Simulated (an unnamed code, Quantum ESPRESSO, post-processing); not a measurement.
# C4 chain between two Al chains: ballistic transmission, part 4 of 4

Wanted: the transmission near the Fermi level and the conductance of this junction: C4 chain between two Al chains.

Quantum ESPRESSO 7.5; plane-wave DFT, LDA, GBRV ultrasoft pseudopotentials; cross-check by the unnamed code with PAW datasets.

So far. Step 3 (Transmission with pwcond.x): At no point does T exceed the number of channels. Step 5 (Transmission with pwcond.x, with ikind = 2): The message: “init_orbitals (1): Too big atomic spheres”. ikind = 2 asks for a second, right-hand lead, for which no boundary (bdr) or run was given; ikind = 1 fits one lead on both sides.

### Step 6. Cross-check with the unnamed code

A second code with its own PAW datasets, on the same atoms.

Level of this step: plane-wave DFT, LDA, unnamed-code PAW (unnamed code).

Input file input.yaml:

```yaml
crystal:
  lattice:
    - [7.5, 0.0, 0.0]
    - [0.0, 7.5, 0.0]
    - [0.0, 0.0, 33.7108]
  atoms:
    - { symbol: Al, position: [0.5, 0.5, 0.0] }
    - { symbol: Al, position: [0.5, 0.5, 0.0711938014] }
    - { symbol: Al, position: [0.5, 0.5, 0.1423876028] }
    - { symbol: Al, position: [0.5, 0.5, 0.2135814042] }
    - { symbol: Al, position: [0.5, 0.5, 0.2847752056] }
    - { symbol: Al, position: [0.5, 0.5, 0.355969007] }
    - { symbol: C, position: [0.5, 0.5, 0.4080413399] }
    - { symbol: C, position: [0.5, 0.5, 0.4445281631] }
    - { symbol: C, position: [0.5, 0.5, 0.4842780355] }
    - { symbol: C, position: [0.5, 0.5, 0.5207648587] }
    - { symbol: Al, position: [0.5, 0.5, 0.5728371916] }
    - { symbol: Al, position: [0.5, 0.5, 0.644030993] }
    - { symbol: Al, position: [0.5, 0.5, 0.7152247944] }
    - { symbol: Al, position: [0.5, 0.5, 0.7864185958] }
    - { symbol: Al, position: [0.5, 0.5, 0.8576123972] }
    - { symbol: Al, position: [0.5, 0.5, 0.9288061986] }
kpoints:
  mp_grid: { grid: [1, 1, 4] }
hamiltonian:
  xc: lda
scf:
  occupations: { method: fermi_dirac, width: 0.1 }
  convergence: { dr2_threshold: 1.0e-08 }
output:
  transmission:
    leads: [[0, 1]]
    e_range: [-2.0, 2.0]
    de: 0.05
    kmesh: [1, 1]
    reduced_basis: true
  write_potential: true
  write_density: true
  volumetric_format: npy
```

Command:

```bash
> dft run input.yaml --threads 2 --pin off --max-ram 4096MiB --backend cpu --events-out ev --progress --plain --runs-dir out
```

Numbers of over 12 decimals in the logs are rounded to 6 here.

Log:

```text
Engine: dft, aarch64-unknown-linux-gnu
Pseudopotentials: kind: paw
Pseudopotential: Al, paw, valence charge 3, recommended cutoff 420 eV (normal), Al.paw
Pseudopotential: C, paw, valence charge 4, recommended cutoff 420 eV (normal), C.paw
Functional definition: SPW92
  exchange = slater_x
  correlation = pw_c
Crystal: 16 atoms, lattice volume = 1896.232 Å³
Basis set: ecut = 420 eV, 37089 PW (Γ)
Bands: 42, of which v1, the nominal top of the filled ones, is band 26 counted from 1 (25 counted from 0)
Symmetry: 16 space group operations
Space group: P4/mmm (ITA 123), of the structure as read, at distance tolerance 1.2e-4 Å
k-points: 3 of 4
Non-local potential: Al, projectors of the file, l = 0: 2, l = 1: 2, l = 2: 1
Non-local potential: C, projectors of the file, l = 0: 2, l = 1: 2, l = 2: 1
PAW form: soft (Blöchl's): semilocal exchange-correlation on the pseudo side does not see the compensation charge
PAW frozen core: Al, regenerated for the run's functional, and the local potential with it (the file was generated under x = pbe(κ = 0.804, μ = 0.219515), c = pbe(β = 0.066725))
PAW frozen core: C, regenerated for the run's functional, and the local potential with it (the file was generated under x = pbe(κ = 0.804, μ = 0.219515), c = pbe(β = 0.066725))
PAW one-centre angular grid: Al, 110 points (default); XC on 64 Gauss nodes
PAW one-centre angular grid: C, 110 points (default); XC on 64 Gauss nodes
Initial density: superposition of atomic densities (neutral atoms: chi_scale 0, normalization atom), corrected by the library's trained network
Initial wavefunctions: pseudopotential atomic-orbital guess
Functional: x = slater, c = lda
SCF iter   1: F=—  HF=-7095.092573 eV  |F-HF|=—  |Δ(HF+E_count)|=         —  Δρ=3.09e-3  dr2=8.17e-1  ethr=1.77e-3  ⟨swp⟩=18.0  Hψ=705  notcnv=0  defer=1
preconditioner: auto → LDOS  [metal: Δε(μ)=0.128 eV  Ē_g=4.749 eV  σ=0.100 eV  W_gap=0.31  n_scr=104 (ndim 8)  ℏωp=5.8 eV  f_vac=0.531  D(μ)=16.93/eV (n_scr^D=76)  β→1.0]
SCF iter   2: F=—  HF=-7095.046925 eV  |F-HF|=—  |Δ(HF+E_count)|=   4.56e-2  Δρ=1.07e-3  dr2=2.14e-1  ethr=1.57e-3  ⟨swp⟩=4.3  Hψ=180  notcnv=0
SCF iter   3: F=—  HF=-7095.037432 eV  |F-HF|=—  |Δ(HF+E_count)|=   9.49e-3  Δρ=4.22e-4  dr2=1.39e-2  ethr=4.12e-4  ⟨swp⟩=1.7  Hψ=128  notcnv=0
SCF iter   4: F=—  HF=-7095.035702 eV  |F-HF|=—  |Δ(HF+E_count)|=   1.73e-3  Δρ=2.51e-4  dr2=2.20e-3  ethr=2.68e-5  ⟨swp⟩=2.0  Hψ=181  notcnv=0
SCF iter   5: F=—  HF=-7095.035429 eV  |F-HF|=—  |Δ(HF+E_count)|=   2.73e-4  Δρ=5.78e-5  dr2=3.09e-4  ethr=4.22e-6  ⟨swp⟩=2.0  Hψ=177  notcnv=0
SCF iter   6: F=—  HF=-7095.035413 eV  |F-HF|=—  |Δ(HF+E_count)|=   1.57e-5  Δρ=2.13e-5  dr2=3.01e-5  ethr=5.94e-7  ⟨swp⟩=2.3  Hψ=166  notcnv=0
SCF iter   7: F=—  HF=-7095.035418 eV  |F-HF|=—  |Δ(HF+E_count)|=   4.78e-6  Δρ=7.33e-6  dr2=1.91e-6  ethr=5.78e-8  ⟨swp⟩=2.7  Hψ=197  notcnv=0
SCF iter   8: F=—  HF=-7095.035192 eV  |F-HF|=—  |Δ(HF+E_count)|=   2.26e-4  Δρ=2.34e-6  dr2=4.04e-7  ethr=3.67e-9  ⟨swp⟩=2.0  Hψ=207  notcnv=0
SCF iter   9: F=—  HF=-7095.035192 eV  |F-HF|=—  |Δ(HF+E_count)|=   2.92e-8  Δρ=5.30e-7  dr2=1.89e-8  ethr=7.77e-10  ⟨swp⟩=2.7  Hψ=188  notcnv=0
SCF iter  10: F=-7095.035192 eV  HF=-7095.035192 eV  |F-HF|=1.16e-9  |Δ(HF+E_count)|=   1.60e-9  Δρ=1.78e-7  dr2=1.78e-9  ethr=1.92e-11  ⟨swp⟩=34.3  Hψ=462  notcnv=0
SCF 1 converged in 10 iterations: F = -7095.035192 eV  dr2 = 1.78e-9
  greatest PAW one-centre occupation: 0.701 electrons in one spin orbital (limit 2), on the C atom at site 8 (counted from 0), in its partial waves of l = 0
transmission: 42 of 252 steps passed
transmission: 84 of 252 steps passed
[...]
transmission: 252 of 252 steps passed
WARN: The output density's exchange-correlation potential varies sharply where the density is thin. Do not read a vacuum level from v_tot or v_xc, or from such a field of the output density. On a cell that repeats whose density bears no net charge and no dipole along the vacuum's axis use v_es (v_loc + v_h of the components); under efield.dipole_correction with no amplitude use v_es + v_field, which holds any externa [...]
SCF converged after 10 iterations
Free energy (F): -7095.035192 eV
Harris-Foulkes:  -7095.035192 eV  (|F-HF|=1.16e-9)
Internal energy: -7094.437746 eV  (E = F + TS)
E sigma→0 (E₀):  -7094.736469 eV
Entropy (-TS):   -0.597445 eV (-37.340 meV/atom)
Fermi energy:    -2.685679 eV
--- Per-component energies (eV) ---
  E_band       = -382.457022
  E_kinetic    = 589.029356
  E_local      = -3279.456012  (includes V_loc(G=0)·N_el)
  E_nonlocal   = 259.345300
  E_hartree    = 1330.832961
  E_xc         = -620.435055
  E_vxc        = -533.196723  (∫ρ·V_xc dr)
  E_paw        = -5688.143036  (= ΣΔE_a)
  E_vpaw       = -79.844973  (= ΣTr[D̂ρ^β])
  E_aug_tail   = -0.000009  (compensation charges beyond the density's cutoff)
  E_ewald      = 313.468821
  E_core_change = 0.919928  (= ΣΔE_core)
  E_smearing   = -0.597445  (= −TS)
  E_closure    = -0.000000  (closes the sum)
  Σ components = -7095.035192   (vs F -7095.035192, Δ=0.00e0)
--- Band table (eV) ---
  k-point 0: bands = [... 22 lower, -2.9401, -2.9401, -2.8727, -2.8727, -2.4815, -2.4815, -2.3998, -2.3998, ... 12 higher]
  k-point 1: bands = [... 22 lower, -2.9775, -2.9775, -2.8160, -2.8160, -2.5850, -2.5850, -2.2776, -2.2776, ... 12 higher]
  k-point 2: bands = [... 22 lower, -3.0053, -3.0053, -2.7440, -2.7440, -2.6761, -2.6761, -2.1343, -2.1343, ... 12 higher]
--- Transmission ---
  basis      : 497 plane waves across, 42 finite elements along
  points     : 1, standing for a mesh of 1 x 1
  energies   : 81 from -2.000000 to 2.000000 eV about the Fermi level, 0.050000 eV apart; the leads are filled to 0.000000 eV, and channels, transmission and decay are at 0.000000 eV
  crystal 0  : Al1, at the sites [0, 1], period 2.4000 Å, over 28.80 Å; its Hamiltonian steps by up to 9.4 meV
    offset         : up to 0.0000 Å between an atom of the period and one for which it stands
    channels       : 2.000000e0 a spin
    conductance    : none, the energies end too early or step too widely for 300 K: set another output.transmission.e_range or a lower de, or, where they end at an eighth of basis.ecutwfc, a higher one
  junction   : crystal 0 to crystal 0, -0.50 to 30.81 Å
    transmission   : 1.619564e0 a spin
    error estimate : 6.545827e-5 a spin from the reduction of the transverse basis, at the most 1.557318e-4 at -0.350000 eV
    conductance    : none, the energies end too early or step too widely for 300 K: set another output.transmission.e_range or a lower de, or, where they end at an eighth of basis.ecutwfc, a higher one
```

The job ended after 68 s (2 threads of Arm Neoverse V1, shared host; peak memory 1.7 GiB; 2.2 min of CPU time).

This step gave:

* free energy: -7095.0352 eV
* energy at zero smearing: -7094.7365 eV
* smearing term TS: 0.5974 eV
* Fermi energy: -2.686 eV
* symmetry operations: 16
* transmission at the Fermi level, one spin: 1.620
* step of the lead's Hamiltonian over a period: 9.4 meV

Per spin. Transmission against energy, zero at the Fermi level:

```tsv
energy (eV)	transmission
-2.00	1.7e-4
-1.90	1.5e-4
-1.80	1.2e-4
-1.70	1.0e-4
-1.55	6.6e-5
-1.45	4.3e-5
-1.35	1.9e-5
-1.25	0
-1.15	0
-1.05	0
-0.90	0
-0.80	0
-0.70	0
-0.60	0
-0.50	0
-0.40	0.190
-0.25	1.16
-0.15	1.45
-0.05	1.59
0.00	1.62
0.05	1.64
0.15	1.65
0.25	1.67
0.40	1.73
0.50	1.79
0.60	1.85
0.70	1.91
0.80	1.95
0.90	1.98
1.05	2.00
1.15	1.99
1.25	1.98
1.35	1.95
1.45	1.93
1.55	1.90
1.70	1.85
1.80	1.82
1.90	1.80
2.00	1.77
```

Per spin. Table of open channels by energy, zero at the Fermi level:

```tsv
energy (eV)	open channels
-2.00	1
-1.85	1
-1.70	1
-1.60	1
-1.45	1
-1.30	1
-1.15	0
-1.05	0
-0.90	0
-0.75	0
-0.60	0
-0.50	0
-0.35	2
-0.20	2
-0.05	2
0.00	2
0.05	2
0.20	2
0.35	2
0.50	2
0.60	2
0.75	2
0.90	3
1.05	3
1.15	3
1.30	3
1.45	3
1.60	3
1.70	3
1.85	3
2.00	3
```

The unnamed code finds T = 1.62 against pwcond's 1.74.

### Step 7. All levels side by side

All levels:

```tsv
step	T at the Fermi level (per spin)	conductance (G0)	r.m.s. T(E) from the first	CPU time of the step (s)	peak memory (GiB)
unnamed code	1.62	-	0	130.2	1.655
pwcond	1.742	1.742	0.04417	-	-
pwcond, changed setting	1.738	1.738	0.04437	-	-
```

Per spin. Table of transmission by energy, zero at the Fermi level:

```tsv
energy (eV)	unnamed code	pwcond	pwcond, changed setting
-2.00	1.7e-4	1.7e-4	1.7e-4
-1.90	1.5e-4	1.5e-4	1.5e-4
-1.80	1.2e-4	1.3e-4	1.3e-4
-1.70	1.0e-4	1.1e-4	1.1e-4
-1.60	7.8e-5	8.5e-5	8.8e-5
-1.50	5.5e-5	6.2e-5	6.5e-5
-1.40	3.1e-5	3.7e-5	4.0e-5
-1.20	0	0	0
-1.10	0	0	0
-1.00	0	0	0
-0.90	0	0	0
-0.80	0	0	0
-0.70	0	0	0
-0.60	0	0	0
-0.50	0	0	0
-0.40	0.190	0	0
-0.30	0.965	0.877	0.868
-0.20	1.32	1.32	1.31
-0.10	1.53	1.63	1.63
0.00	1.62	1.74	1.74
0.10	1.65	1.71	1.70
0.20	1.66	1.65	1.65
0.30	1.69	1.65	1.65
0.40	1.73	1.70	1.69
0.50	1.79	1.77	1.76
0.60	1.85	1.84	1.83
0.70	1.91	1.89	1.89
0.80	1.95	1.93	1.93
0.90	1.98	1.97	1.97
1.00	2.00	2.00	1.99
1.10	2.00	1.96	1.96
1.20	1.99	2.00	2.00
1.40	1.94	1.96	1.96
1.50	1.91	1.92	1.93
1.60	1.88	1.89	1.89
1.70	1.85	1.86	1.86
1.80	1.82	1.83	1.84
1.90	1.80	1.81	1.81
2.00	1.77	1.79	1.79
```

### Step 8. Worked from the printed numbers

G = 1.74 × 77.48 µS = 135 µS a cell, a resistance of 7.41 kΩ.

### Step 9. Summary of results

```json
{
  "conductance from T at the Fermi level, a cell (G₀ = 2e²/h)": "1.74 G₀",
  "lead channels per spin": "2.00",
  "the same conductance by the unnamed code": "1.62 G₀"
}
```

**Reading.** The junction conducts 1.74 G₀ a cell at the Fermi level (LDA, GBRV ultrasoft). At the Fermi level the junction passes 87 % of what the leads offer. At the Fermi level pwcond and the unnamed code differ by 7.6 %. Over -2 to 2 eV, T lies between 0 and 2.0 per spin. The geometry is as built, not relaxed, and the leads are short.

[Logs are printed without paths, hosts, clocks, repeated set-up lines and the standing remarks that a program may print on its own settings, such as how far it seeks lower states.]

[Hosts, paths, dates, database ids (printed as entryN), source tags and the programs' standing remarks are cut or masked in the printed files.]

[Maps of the electrostatic potential energy from the unnamed code leave out the sawtooth potential of an applied field or a dipole correction, so their vacuum need not be flat; planar profiles and work functions include it.]
